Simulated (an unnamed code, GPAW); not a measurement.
**Ballistic transport through cyclohexane-1,4-dithiol between two Au chains, from relaxation to T(E)**

How well does cyclohexane-1,4-dithiol between two Au chains conduct once its atoms have relaxed, and how much do cheaper levels lose?

Method: unnamed-code plane waves; relaxation of the junction with the lead ends held; PAW set soft_1, in the first sound run; inputs show where later runs differ, in GPAW 26.7.0 and the unnamed code.

## (1) Starting point

The cell holds 30 atoms: 12 Au, 2 S, 10 H and 6 C. Its edges and angles: a = 12.711 Å, b = 13.438 Å, c = 36.692 Å, α = 90.0°, β = 90.0°, γ = 90.0°. Regions: left lead, 6 atoms (6 Au); channel, 18 atoms (2 S, 10 H and 6 C); right lead, 6 atoms (6 Au). Vacuum lies along a and b. The structure is stacked along c, and the current runs across the ab planes.

## (2) Relaxation

Transmission follows bond lengths closely, so the atoms between the held lead ends are relaxed first, from a slightly shaken start that lets symmetry break.

The input, input.yaml:

```yaml
crystal:
  lattice:
    - [12.7108962679, 0.0, 0.0]
    - [0.0, 13.4379377269, 0.0]
    - [0.0, 0.0, 36.6921795573]
  atoms:
    - { symbol: Au, position: [0.5, 0.5, 0.0354298931] }
    - { symbol: Au, position: [0.5, 0.5, 0.1062896794] }
    - { symbol: Au, position: [0.5, 0.5, 0.1771494656] }
    - { symbol: Au, position: [0.5, 0.5, 0.2480092518] }
    - { symbol: Au, position: [0.5037164361, 0.5016593693, 0.3180760444] }
    - { symbol: Au, position: [0.4994996314, 0.4993598796, 0.3916603685] }
    - { symbol: S, position: [0.4986260003, 0.335819826, 0.4085346539] }
    - { symbol: H, position: [0.3027272287, 0.3203417809, 0.4494536123] }
    - { symbol: H, position: [0.3550465196, 0.4406604705, 0.4557687908] }
    - { symbol: C, position: [0.4706201165, 0.3241735655, 0.4582683536] }
    - { symbol: H, position: [0.4708740607, 0.2414345995, 0.4637317893] }
    - { symbol: C, position: [0.3557343386, 0.3634274358, 0.4638838084] }
    - { symbol: H, position: [0.5574404657, 0.4498705693, 0.47125965] }
    - { symbol: H, position: [0.6320911834, 0.3400492552, 0.4744655969] }
    - { symbol: C, position: [0.5519966453, 0.3746368134, 0.478644234] }
    - { symbol: C, position: [0.3320016125, 0.3556863934, 0.5048845708] }
    - { symbol: H, position: [0.259803702, 0.3921900103, 0.5109929371] }
    - { symbol: H, position: [0.3255677368, 0.2771203153, 0.5128981191] }
    - { symbol: C, position: [0.5271309611, 0.3711792288, 0.5205820302] }
    - { symbol: H, position: [0.4146134113, 0.4932201901, 0.5212380735] }
    - { symbol: C, position: [0.41841333, 0.4126123481, 0.5280174424] }
    - { symbol: H, position: [0.5332229144, 0.2910648024, 0.529800086] }
    - { symbol: H, position: [0.5876523078, 0.4116733444, 0.5375109356] }
    - { symbol: S, position: [0.3859078149, 0.3963913768, 0.5748125076] }
    - { symbol: Au, position: [0.4979952772, 0.495109274, 0.6106026136] }
    - { symbol: Au, position: [0.4974893151, 0.5008652737, 0.6800065814] }
    - { symbol: Au, position: [0.5, 0.5, 0.7519907482] }
    - { symbol: Au, position: [0.5, 0.5, 0.8228505344] }
    - { symbol: Au, position: [0.5, 0.5, 0.8937103206] }
    - { symbol: Au, position: [0.5, 0.5, 0.9645701069] }
kpoints:
  mp_grid: { grid: [1, 1, 2] }
hamiltonian:
  xc: pbe
  pseudopotentials: { kind: paw, paw: { folder: soft_1 } }
scf:
  occupations: { method: fermi_dirac, width: 0.1 }
relax:
  f_tol: 0.03
  max_steps: 80
  constraints: [{ sites: [0, 1, 2, 3, 26, 27, 28, 29] }]
```

Launch:

```console
$ dft run input.yaml --threads 4 --pin off --max-ram 8192MiB --backend cpu --events-out ev --progress --plain --runs-dir out
```

Numbers of over 12 decimals in the logs are rounded to 6 here.

The program printed:

```text
Engine: dft, aarch64-unknown-linux-gnu
Pseudopotentials: kind: paw
Pseudopotential: Au, paw, valence charge 19, recommended cutoff 420 eV (normal), soft_1/Au.paw
Pseudopotential: S, paw, valence charge 6, recommended cutoff 420 eV (normal), soft_1/S.paw
Pseudopotential: H, paw, valence charge 1, recommended cutoff 420 eV (normal), soft_1/H.paw
Pseudopotential: C, paw, valence charge 4, recommended cutoff 420 eV (normal), soft_1/C.paw
Functional definition: PBE
  parameter kappa = 0.804
  parameter beta = 0.066725
  exchange = pbe_x(kappa = kappa, mu = beta*pi^2/3)
  correlation = pbe_c(beta = beta)
Crystal: 30 atoms, lattice volume = 6267.326 Å³
Basis set: ecut = 420 eV, 122473 PW (Γ), exchange–correlation on 180×180×500 points (8 copies of the dense FFT grid, shifted against one another)
Bands: 167, of which v1, the nominal top of the filled ones, is band 137 counted from 1 (136 counted from 0)
Symmetry: 1 space group operations
Space group: P1 (ITA 1), of the structure as read, at distance tolerance 1.8e-4 Å
k-points: 2
Non-local potential: Au, projectors of the file, l = 0: 3, l = 1: 2, l = 2: 2, l = 3: 1
Non-local potential: S, projectors of the file, l = 0: 2, l = 1: 2, l = 2: 1
Non-local potential: H, projectors of the file, l = 0: 2, l = 1: 1
Non-local potential: C, projectors of the file, l = 0: 2, l = 1: 2, l = 2: 1
PAW form: soft (Blöchl's): semilocal exchange-correlation on the pseudo side does not see the compensation charge
PAW one-centre angular grid: Au, 590 points (default); XC on 64 Gauss nodes
PAW one-centre angular grid: S, 110 points (default); XC on 64 Gauss nodes
PAW one-centre angular grid: H, 110 points (default); XC on 64 Gauss nodes
PAW one-centre angular grid: C, 110 points (default); XC on 64 Gauss nodes
Initial density: superposition of atomic densities (neutral atoms: chi_scale 0, normalization atom)
Initial wavefunctions: pseudopotential atomic-orbital guess
Functional: x = pbe(κ = 0.804, μ = 0.219515), c = pbe(β = 0.066725)
SCF iter   1: F=—  HF=-161278.850946 eV  |F-HF|=—  |Δ(HF+E_count)|=         —  Δρ=2.21e-2  dr2=4.21e1  ethr=3.10e-3  ⟨swp⟩=8.5  Hψ=1772  notcnv=0  defer=27
preconditioner: auto → LDOS  [insulator: Δε(μ)=0.348 eV  Ē_g=7.179 eV  σ=0.100 eV  W_gap=0.58  n_scr=458 (ndim 8)  ℏωp=6.2 eV  f_vac=0.852  D(μ)=16.25/eV (n_scr^D=30)  ε∞_Penn≈1.7  β→1.0]
SCF iter   2: F=—  HF=-161290.108181 eV  |F-HF|=—  |Δ(HF+E_count)|=    1.13e1  Δρ=2.95e-2  dr2=2.33e2  ethr=3.10e-3  ⟨swp⟩=7.5  Hψ=1115  notcnv=0  defer=34  recentre
SCF iter   3: F=—  HF=-161269.765344 eV  |F-HF|=—  |Δ(HF+E_count)|=    2.03e1  Δρ=9.03e-3  dr2=1.02e1  ethr=3.10e-3  ⟨swp⟩=4.0  Hψ=880  notcnv=0  defer=33
SCF iter   4: F=—  HF=-161267.714852 eV  |F-HF|=—  |Δ(HF+E_count)|=    2.05e0  Δρ=3.15e-3  dr2=2.61e0  ethr=3.10e-3  ⟨swp⟩=3.5  Hψ=606  notcnv=0  defer=31
SCF iter   5: F=—  HF=-161267.235618 eV  |F-HF|=—  |Δ(HF+E_count)|=   4.79e-1  Δρ=1.65e-3  dr2=7.47e-1  ethr=9.51e-4  ⟨swp⟩=4.0  Hψ=497  notcnv=0  defer=32
SCF iter   6: F=—  HF=-161267.055608 eV  |F-HF|=—  |Δ(HF+E_count)|=   1.80e-1  Δρ=1.08e-3  dr2=2.14e-1  ethr=2.72e-4  ⟨swp⟩=2.5  Hψ=580  notcnv=0  defer=33
SCF iter   7: F=—  HF=-161267.017207 eV  |F-HF|=—  |Δ(HF+E_count)|=   3.84e-2  Δρ=5.13e-4  dr2=3.66e-2  ethr=7.82e-5  ⟨swp⟩=2.0  Hψ=477  notcnv=0  defer=33
SCF iter   8: F=—  HF=-161267.010835 eV  |F-HF|=—  |Δ(HF+E_count)|=   6.37e-3  Δρ=2.47e-4  dr2=8.30e-3  ethr=1.34e-5  ⟨swp⟩=2.0  Hψ=579  notcnv=0  defer=33
SCF iter   9: F=—  HF=-161267.009282 eV  |F-HF|=—  |Δ(HF+E_count)|=   1.55e-3  Δρ=1.26e-4  dr2=3.64e-3  ethr=3.03e-6  ⟨swp⟩=2.0  Hψ=479  notcnv=0  defer=33
SCF iter  10: F=—  HF=-161267.009126 eV  |F-HF|=—  |Δ(HF+E_count)|=   1.56e-4  Δρ=5.21e-5  dr2=4.38e-4  ethr=1.33e-6  ⟨swp⟩=2.5  Hψ=482  notcnv=0  defer=33
SCF iter  11: F=—  HF=-161267.009083 eV  |F-HF|=—  |Δ(HF+E_count)|=   4.31e-5  Δρ=2.09e-5  dr2=8.14e-5  ethr=1.60e-7  ⟨swp⟩=2.0  Hψ=466  notcnv=0  defer=33
SCF iter  12: F=-161267.009135 eV  HF=-161267.009118 eV  |F-HF|=1.74e-5  |Δ(HF+E_count)|=   3.52e-5  Δρ=1.26e-5  dr2=2.20e-5  ethr=8.21e-9  ⟨swp⟩=4.0  Hψ=1048  notcnv=0
SCF 1 converged in 12 iterations: F = -161267.009135 eV  dr2 = 2.20e-5
  greatest PAW one-centre occupation: 1.000 electrons in one spin orbital (limit 2), on the Au atom at site 24 (counted from 0), in its partial waves of l = 0
relax step   1: F+E_penalty+E_count = -161267.00913538 eV  Δ(F+E_penalty+E_count) = +0.000e0 eV  max|allowed force component| = 2.820e0 eV/Å  Δτ_max = 0.0000 Å  (12 SCF iters, dr2 threshold 2.25e-5 eV, accepted)
Initial density: handed on by an earlier stage of this run
Initial wavefunctions: those handed on with the density
iter 1 solved again at ethr=1.79e-4 eV; its pass at ethr=3.10e-3 eV (dr2=4.90e-1 eV) is discarded
SCF iter   1: F=—  HF=-161267.684074 eV  |F-HF|=—  |Δ(HF+E_count)|=         —  Δρ=3.19e-3  dr2=4.21e-1  ethr=1.79e-4  ⟨swp⟩=2.0  Hψ=1195  notcnv=0  defer=33
preconditioner: auto → LDOS  [insulator: Δε(μ)=0.490 eV  Ē_g=7.502 eV  σ=0.100 eV  W_gap=0.52  n_scr=458 (ndim 8)  ℏωp=6.3 eV  f_vac=0.861  D(μ)=14.96/eV (n_scr^D=26)  ε∞_Penn≈1.7  β→1.0]
SCF iter   2: F=—  HF=-161267.676808 eV  |F-HF|=—  |Δ(HF+E_count)|=   7.27e-3  Δρ=1.51e-3  dr2=2.36e-1  ethr=1.54e-4  ⟨swp⟩=3.0  Hψ=616  notcnv=0  defer=33
SCF iter   3: F=—  HF=-161267.620318 eV  |F-HF|=—  |Δ(HF+E_count)|=   5.65e-2  Δρ=5.01e-4  dr2=3.33e-2  ethr=8.63e-5  ⟨swp⟩=2.0  Hψ=546  notcnv=0  defer=33
SCF iter   4: F=—  HF=-161267.613704 eV  |F-HF|=—  |Δ(HF+E_count)|=   6.61e-3  Δρ=1.61e-4  dr2=2.54e-3  ethr=1.22e-5  ⟨swp⟩=2.5  Hψ=501  notcnv=0  defer=33
SCF iter   5: F=—  HF=-161267.613845 eV  |F-HF|=—  |Δ(HF+E_count)|=   1.41e-4  Δρ=7.61e-5  dr2=7.52e-4  ethr=9.25e-7  ⟨swp⟩=2.0  Hψ=516  notcnv=0  defer=33
SCF iter   6: F=—  HF=-161267.614129 eV  |F-HF|=—  |Δ(HF+E_count)|=   2.84e-4  Δρ=4.45e-5  dr2=2.41e-4  ethr=2.74e-7  ⟨swp⟩=2.0  Hψ=459  notcnv=0  defer=33
SCF iter   7: F=—  HF=-161267.614257 eV  |F-HF|=—  |Δ(HF+E_count)|=   1.27e-4  Δρ=1.87e-5  dr2=4.60e-5  ethr=8.78e-8  ⟨swp⟩=2.0  Hψ=469  notcnv=0  defer=33
SCF iter   8: F=-161267.614286 eV  HF=-161267.614275 eV  |F-HF|=1.07e-5  |Δ(HF+E_count)|=   1.82e-5  Δρ=7.79e-6  dr2=8.05e-6  ethr=1.68e-8  ⟨swp⟩=4.0  Hψ=1024  notcnv=0
SCF 2 converged in 8 iterations: F = -161267.614286 eV  dr2 = 8.05e-6
relax step   2: F+E_penalty+E_count = -161267.61428558 eV  Δ(F+E_penalty+E_count) = -6.052e-1 eV  max|allowed force component| = 1.186e0 eV/Å  Δτ_max = 0.1948 Å  (8 SCF iters, dr2 threshold 1.00e-4 eV, accepted)
[...]
relax step  32: F+E_penalty+E_count = -161268.87564543 eV  Δ(F+E_penalty+E_count) = -1.994e-3 eV  max|allowed force component| = 4.561e-2 eV/Å  Δτ_max = 0.0957 Å  (10 SCF iters, accepted)
relax step  33: F+E_penalty+E_count = -161268.87779781 eV  Δ(F+E_penalty+E_count) = -2.152e-3 eV  max|allowed force component| = 4.066e-2 eV/Å  Δτ_max = 0.1905 Å  (10 SCF iters, accepted)
relax step  34: F+E_penalty+E_count = -161268.87918130 eV  Δ(F+E_penalty+E_count) = -1.383e-3 eV  max|allowed force component| = 4.410e-2 eV/Å  Δτ_max = 0.1797 Å  (11 SCF iters, accepted)
relax step  35: F+E_penalty+E_count = -161268.87972241 eV  Δ(F+E_penalty+E_count) = -5.411e-4 eV  max|allowed force component| = 4.301e-2 eV/Å  Δτ_max = 0.0423 Å  (6 SCF iters, dr2 threshold 1.55e-6 eV, accepted)
relax step  36: F+E_penalty+E_count = -161268.87937574 eV  Δ(F+E_penalty+E_count) = +3.467e-4 eV  max|allowed force component| = 4.335e-2 eV/Å  Δτ_max = 0.0377 Å  (8 SCF iters, dr2 threshold 1.76e-6 eV, rejected (line search))
relax step  37: F+E_penalty+E_count = -161268.88013825 eV  Δ(F+E_penalty+E_count) = -4.158e-4 eV  max|allowed force component| = 1.617e-2 eV/Å  Δτ_max = 0.0181 Å  (9 SCF iters, accepted)
relax step  38: F+E_penalty+E_count = -161268.88034998 eV  Δ(F+E_penalty+E_count) = -2.117e-4 eV  max|allowed force component| = 9.427e-3 eV/Å  Δτ_max = 0.0644 Å  (9 SCF iters, accepted)
SCF iter   1: F=—  HF=-161268.898913 eV  |F-HF|=—  |Δ(HF+E_count)|=         —  Δρ=1.73e-3  dr2=9.52e-2  ethr=3.48e-4  ⟨swp⟩=4.0  Hψ=875  notcnv=0  defer=37
preconditioner: auto → LDOS  [metal: Δε(μ)=0.050 eV  Ē_g=7.482 eV  σ=0.100 eV  W_gap=0.12  n_scr=458 (ndim 8)  ℏωp=6.3 eV  f_vac=0.860  D(μ)=13.70/eV (n_scr^D=26)  β→1.0]
SCF iter   2: F=—  HF=-161268.896659 eV  |F-HF|=—  |Δ(HF+E_count)|=   2.25e-3  Δρ=6.75e-4  dr2=4.89e-2  ethr=3.48e-5  ⟨swp⟩=3.0  Hψ=616  notcnv=0  defer=37
SCF iter   3: F=—  HF=-161268.881780 eV  |F-HF|=—  |Δ(HF+E_count)|=   1.49e-2  Δρ=1.86e-4  dr2=3.28e-3  ethr=1.79e-5  ⟨swp⟩=3.0  Hψ=522  notcnv=0  defer=37
SCF iter   4: F=—  HF=-161268.881140 eV  |F-HF|=—  |Δ(HF+E_count)|=   6.41e-4  Δρ=5.05e-5  dr2=3.01e-4  ethr=1.20e-6  ⟨swp⟩=2.5  Hψ=536  notcnv=0  defer=37
SCF iter   5: F=—  HF=-161268.881088 eV  |F-HF|=—  |Δ(HF+E_count)|=   5.15e-5  Δρ=1.18e-5  dr2=1.16e-5  ethr=1.10e-7  ⟨swp⟩=2.0  Hψ=464  notcnv=0  defer=37
SCF iter   6: F=—  HF=-161268.880446 eV  |F-HF|=—  |Δ(HF+E_count)|=   6.42e-4  Δρ=5.50e-6  dr2=3.34e-6  ethr=4.24e-9  ⟨swp⟩=2.0  Hψ=538  notcnv=0  defer=37
SCF iter   7: F=—  HF=-161268.880449 eV  |F-HF|=—  |Δ(HF+E_count)|=   2.86e-6  Δρ=3.26e-6  dr2=1.22e-6  ethr=1.22e-9  ⟨swp⟩=2.0  Hψ=405  notcnv=0  defer=37
SCF iter   8: F=—  HF=-161268.880450 eV  |F-HF|=—  |Δ(HF+E_count)|=   1.06e-6  Δρ=1.80e-6  dr2=4.06e-7  ethr=4.45e-10  ⟨swp⟩=2.0  Hψ=471  notcnv=0  defer=37
SCF iter   9: F=-161268.880452 eV  HF=-161268.880451 eV  |F-HF|=6.70e-7  |Δ(HF+E_count)|=   1.57e-6  Δρ=7.86e-7  dr2=6.45e-8  ethr=3.65e-11  ⟨swp⟩=3.0  Hψ=1262  notcnv=0
SCF 39 converged in 9 iterations: F = -161268.880452 eV  dr2 = 6.45e-8
relax step  39: F+E_penalty+E_count = -161268.88045181 eV  Δ(F+E_penalty+E_count) = -1.018e-4 eV  max|allowed force component| = 9.807e-3 eV/Å  Δτ_max = 0.0583 Å  (9 SCF iters, accepted)
SCF converged after 9 iterations
Free energy (F): -161268.880452 eV
Harris-Foulkes:  -161268.880451 eV  (|F-HF|=6.70e-7)
Internal energy: -161268.407748 eV  (E = F + TS)
E sigma→0 (E₀):  -161268.644100 eV
Entropy (-TS):   -0.472704 eV (-15.757 meV/atom)
Fermi energy:    -4.925257 eV
--- Per-component energies (eV) ---
  E_band       = -8314.423219
  E_kinetic    = 7823.794180
  E_local      = -103047.771458  (includes V_loc(G=0)·N_el)
  E_nonlocal   = 1394.520724
  E_hartree    = 47051.515870
  E_xc         = -3110.178930
  E_vxc        = -3730.999577  (∫ρ·V_xc dr)
  E_paw        = -118616.306622  (= ΣΔE_a)
  E_vpaw       = -4857.003298  (= ΣTr[D̂ρ^β])
  E_aug_tail   = 0.008843  (compensation charges beyond the density's cutoff)
  E_ewald      = 7236.009645
  E_smearing   = -0.472704  (= −TS)
  E_closure    = -0.000000  (closes the sum)
  Σ components = -161268.880452   (vs F -161268.880452, Δ=0.00e0)
--- Forces (eV/Å), atoms counted from 1 ---
  atom   1  Au    -0.01419353     0.03151314     0.03405027
  atom   2  Au    -0.02123611     0.03539460    -0.05944140
  atom   3  Au     0.07922844    -0.18809506     0.10587442
  atom   4  Au    -0.04077615     0.12023527    -0.00721131
  atom   5  Au     0.00035806     0.00129157    -0.00182745
  atom   6  Au     0.00296889     0.00409054     0.00396064
  atom   7  S      0.00060673    -0.00196602    -0.00980656
  atom   8  H     -0.00358208     0.00238074    -0.00179229
  atom   9  H     -0.00113918     0.00178163    -0.00003962
  atom  10  C     -0.00918859     0.00172578     0.00352179
  atom  11  H      0.00101845    -0.00095053    -0.00160682
  atom  12  C      0.00802466    -0.00616880    -0.00280554
  atom  13  H     -0.00176773    -0.00143818    -0.00002894
  atom  14  H      0.00039863    -0.00054005     0.00148641
  atom  15  C      0.00779741     0.00130727    -0.00199527
  atom  16  C      0.00324408     0.00179164     0.00904990
  atom  17  H     -0.00149338     0.00104982    -0.00118251
  atom  18  H     -0.00274709    -0.00266678    -0.00276994
  atom  19  C     -0.00816661     0.00958050     0.00494478
  atom  20  H      0.00195681     0.00328801     0.00198100
  atom  21  C      0.00006792    -0.00823368    -0.00710335
  atom  22  H      0.00052664    -0.00136019    -0.00029152
  atom  23  H      0.00165889    -0.00169964     0.00166347
  atom  24  S     -0.00207069     0.00232045    -0.00126883
  atom  25  Au     0.00074838    -0.00101240     0.00138204
  atom  26  Au     0.00027199    -0.00075066    -0.00074706
  atom  27  Au    -0.07459339     0.10339297     0.01311631
  atom  28  Au     0.10409938    -0.17172427    -0.10987844
  atom  29  Au    -0.01537051     0.03673479     0.06440592
  atom  30  Au    -0.01659766     0.02883522    -0.03566275
  max |Σ_I F_I| component: 1.08e-4 eV/Å
--- Relaxed structure (39 steps of the walk, 38 accepted, 0 SCFs on fresh bases) ---
  F+E_penalty+E_count = -161268.88045181 eV   max|allowed force component| = 9.807e-3 eV/Å
  atoms:
    - { symbol: Au, position: [0.500000, 0.5, 0.0354298931] }
    - { symbol: Au, position: [0.500000, 0.5, 0.1062896794] }
    - { symbol: Au, position: [0.500000, 0.5, 0.1771494656] }
    - { symbol: Au, position: [0.500000, 0.5, 0.248009] }
    - { symbol: Au, position: [0.545816, 0.399891, 0.305536] }
    - { symbol: Au, position: [0.565729, 0.481995, 0.368320] }
    - { symbol: S, position: [0.634552, 0.507246, 0.423814] }
    - { symbol: H, position: [0.426351, 0.570700, 0.454896] }
    - { symbol: H, position: [0.531087, 0.607966, 0.483463] }
    - { symbol: C, position: [0.550350, 0.460477, 0.461055] }
    - { symbol: H, position: [0.500889, 0.400691, 0.449890] }
    - { symbol: C, position: [0.480781, 0.544343, 0.476060] }
    - { symbol: H, position: [0.679097, 0.477313, 0.498982] }
    - { symbol: H, position: [0.668958, 0.356582, 0.480345] }
    - { symbol: C, position: [0.622478, 0.419092, 0.490994] }
    - { symbol: C, position: [0.417921, 0.510112, 0.509752] }
    - { symbol: H, position: [0.371083, 0.572529, 0.520287] }
    - { symbol: H, position: [0.361886, 0.451426, 0.501756] }
    - { symbol: C, position: [0.559664, 0.385149, 0.524672] }
    - { symbol: H, position: [0.540109, 0.529624, 0.550524] }
    - { symbol: C, position: [0.490741, 0.469374, 0.539719] }
    - { symbol: H, position: [0.508731, 0.321869, 0.517378] }
    - { symbol: H, position: [0.613935, 0.358444, 0.545828] }
    - { symbol: S, position: [0.404376, 0.424651, 0.576634] }
    - { symbol: Au, position: [0.471908, 0.448970, 0.632351] }
    - { symbol: Au, position: [0.557639, 0.408313, 0.693862] }
    - { symbol: Au, position: [0.500000, 0.5, 0.7519907482] }
    - { symbol: Au, position: [0.500000, 0.5, 0.822851] }
    - { symbol: Au, position: [0.500000, 0.5, 0.8937103206] }
    - { symbol: Au, position: [0.500000, 0.5, 0.964570] }
```

The job ended after 25 min (4 threads of Arm Neoverse V1, shared host; peak memory 6.2 GiB; 1.6 h of CPU time).

The steps of the relaxation (22 of 39):

| step | energy less that of the first step (eV) | largest force component (eV/Å) |
| --- | --- | --- |
| 1 | 0.0000 | 2.8200 |
| 3 | -0.7696 | 0.4990 |
| 5 | -0.9478 | 0.1242 |
| 6 | -1.0301 | 0.1245 |
| 8 | -1.1932 | 0.2104 |
| 10 | -1.3462 | 0.3043 |
| 12 | -1.4679 | 0.1814 |
| 14 | -1.5254 | 0.2902 |
| 15 | -1.5602 | 0.2103 |
| 17 | -1.6204 | 0.1978 |
| 19 | -1.6835 | 0.2933 |
| 21 | -1.7345 | 0.3130 |
| 23 | -1.7838 | 0.2744 |
| 25 | -1.8200 | 0.1548 |
| 26 | -1.8316 | 0.1220 |
| 28 | -1.8483 | 0.1175 |
| 30 | -1.8609 | 0.1476 |
| 32 | -1.8665 | 0.0456 |
| 34 | -1.8700 | 0.0441 |
| 35 | -1.8706 | 0.0430 |
| 37 | -1.8710 | 0.0162 |
| 39 | -1.8713 | 0.0098 |

Relaxation step 36 was tried and not accepted.

The atoms that moved most (Å):

| atom | dx | dy | dz | length |
| --- | --- | --- | --- | --- |
| H8 | 1.571 | 3.364 | 0.200 | 3.719 |
| H9 | 2.238 | 2.248 | 1.016 | 3.331 |
| C12 | 1.589 | 2.431 | 0.447 | 2.939 |
| S7 | 1.728 | 2.304 | 0.561 | 2.934 |
| H17 | 1.414 | 2.423 | 0.341 | 2.827 |
| H18 | 0.462 | 2.342 | -0.409 | 2.422 |
| C16 | 1.092 | 2.075 | 0.179 | 2.352 |
| H11 | 0.382 | 2.140 | -0.508 | 2.232 |

This step gave:

```
free energy         : -161268.8805 eV
smearing term TS    : 0.4727 eV
symmetry operations : 1
```

The relaxation lowered the energy of the cell by 1.87 eV.

(Part 1 of 4 ends here.)

[Logs are printed without paths, hosts, clocks, repeated set-up lines and the standing remarks that a program may print on its own settings, such as how far it seeks lower states.]

[Hosts, paths, dates, database ids (printed as entryN), source tags and the programs' standing remarks are cut or masked in the printed files.]
